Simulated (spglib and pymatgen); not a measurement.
## Sr(AsPt)$_{2}$ in P4/nmm

Space group P4/nmm, origin choice 1 (No. 129); a = 4.543 Å, b = 4.543 Å, c = 9.994 Å, α = 90.00°, β = 90.00°, γ = 90.00°

```json
[
 {"atom": "Sr", "site": "2c", "symmetry": "4mm", "x": "0.0000", "y": "0.5000", "z": "0.2519"},
 {"atom": "As", "site": "2c", "symmetry": "4mm", "x": "0.5000", "y": "0.0000", "z": "0.1285"},
 {"atom": "As", "site": "2b", "symmetry": "-4m2", "x": "0.5000", "y": "0.5000", "z": "0.5000"},
 {"atom": "Pt", "site": "2a", "symmetry": "-4m2", "x": "0.0000", "y": "0.0000", "z": "0.0000"},
 {"atom": "Pt", "site": "2c", "symmetry": "4mm", "x": "0.5000", "y": "0.0000", "z": "0.3816"}
]
```

Task: Generate every atomic position in the conventional cell.

Result: 10 atoms, in fractional coordinates:

```csv
atom,x,y,z
Sr,0.0000,0.5000,0.2519
Sr,0.5000,0.0000,0.7481
As,0.0000,0.5000,0.8715
As,0.5000,0.0000,0.1285
As,0.0000,0.0000,0.5000
As,0.5000,0.5000,0.5000
Pt,0.0000,0.0000,0.0000
Pt,0.5000,0.5000,0.0000
Pt,0.0000,0.5000,0.6184
Pt,0.5000,0.0000,0.3816
```

Coordinates from mp-1079325 of the Materials Project (computed, not measured). (spglib and pymatgen; tolerance 0.01 Å.)
